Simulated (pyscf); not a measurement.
H₃Si–N(SiH₃)–SiH₃ + SiH₄ → H₃Si–NH–SiH₃ + H₃Si–SiH₃, a four-centre exchange (singlet surface; N–Si, H–Si broken, H–N, Si–Si formed). Structures and frequencies: ωB97X-D3(BJ)/def2-SVP in PySCF. Energies in kJ/mol from the separated reactants.

Small-basis levels: PySCF, no dispersion term, spherical d functions. 

Task: In single points B3LYP/6-31G* puts the saddle at 248.9 kJ/mol and the reaction energy at +42.0 kJ/mol. Should these be trusted to within a few kcal/mol? Compare with ωB97M-D3(BJ)/def2-TZVP.

Result: ωB97M-D3(BJ)/def2-TZVP gives ΔE‡ = 235.9 kJ/mol and ΔE = +60.4 kJ/mol. B3LYP/6-31G* lies 12.9 kJ/mol over it in the barrier and 18.4 kJ/mol under it in the reaction energy, so on this step it does not hold to within 12.6 kJ/mol. ωB97M-D3(BJ)/def2-TZVP has limits of its own. On the product side the descent ends in a complex, 20.5 kJ/mol under the separated species and 193.9 kJ/mol under the saddle at ωB97X-D3(BJ)/def2-TZVP. At the saddle there is also a short Si–Si contact that neither side keeps. One saddle was located; it need not be the lowest between these sides.
